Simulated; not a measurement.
Cl2GeH, SMILES [GeH]([Cl])[Cl] (connectivity only; charge and spin as stated), charge +1, multiplicity 1.

Geometry optimised at r2SCAN-D4/def2-TZVP. The spin state was assumed, not searched. The isomer is the one that the SMILES or the coordinates give; other isomers of the formula were not compared.

Two levels are set side by side: PBE/def2-SVPD and PBE0/def2-SVPD. Energy differences of separate SCF runs at the same geometry; the states with an electron removed or added have multiplicity 2 and 2. Differences are taken from unrounded values.

| quantity | PBE |
|---|---|
| vertical ionisation energy (eV) | 17.62 |
| vertical electron affinity (eV) | 7.01 |
| vertical singlet–triplet gap (eV) | 4.63 |

These are the PBE values. What does PBE0 give? (Estimate from the structure and the level; the computed values follow.)


```tsv
quantity	PBE0	PBE minus PBE0
vertical ionisation energy (eV)	18.01	-0.38
vertical electron affinity (eV)	7.14	-0.13
vertical singlet–triplet gap (eV)	4.92	-0.30
```
